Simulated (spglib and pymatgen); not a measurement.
**DySb: a form to analyse**

A powder of DySb is cubic.

Simulated powder pattern, Cu Kα, λ = 1.54184 Å (kinematic, ideal powder, no thermal factors, no anomalous dispersion; the 18 strongest lines at most, above 1 %, up to 2θ = 90°):

```
2θ (°)  I/Imax (%)
------  ----------
24.91          3.7
28.84          100
41.25           77
48.79          2.2
51.11           27
59.75           13
67.69           35
75.19           26
89.57          8.6
```

### Question
Assign Miller indices and find the cell.

### Answer
With 1/d² = (h² + k² + l²)/a², the values of sin²θ stand in the ratios 3 : 4 : 8 : 11 : 12 : 16 : 20 : 24 : 32. Centring F, a = 6.1905 Å, b = 6.1905 Å, c = 6.1905 Å, α = 90.00°, β = 90.00°, γ = 90.00°. Lines: 24.91° (111), 28.84° (200), 41.25° (220), 48.79° (311), 51.11° (222), 59.75° (400), 67.69° (420), 75.19° (422), 89.57° (440). The structure behind the pattern has space group Fm-3m (No. 225); the lines alone need not fix it.

Coordinates from mp-1007 of the Materials Project (computed, not measured). Worked out with spglib and pymatgen to 0.01 Å.
